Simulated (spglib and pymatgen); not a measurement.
RbScF$_{4}$: orthorhombic, a = 4.1033 Å, b = 12.9365 Å, c = 8.0125 Å, α = 90.00°, β = 90.00°, γ = 90.00°.

Q: Compute d for (221) and (-2 3 0) and their interplanar angle.

A: d(221) = 1.900 Å, d(-2 3 0) = 1.853 Å, angle between normals 135.2°; both lie in the zone [-3 -2 10].

Q: Compute d for (231) and (121) and their interplanar angle.

A: d(231) = 1.805 Å, d(121) = 3.180 Å, angle between normals 12.3°; both lie in the zone [1 -1 1].

Q: Give the spacings of the planes (-2 1 1) and (012) and the angle between them.

A: d(-2 1 1) = 1.964 Å, d(012) = 3.827 Å, angle between normals 73.8°; both lie in the zone [1 4 -2].

Structure: Materials Project mp-1209160, relaxed with DFT. By spglib and pymatgen, symprec 0.01 Å.
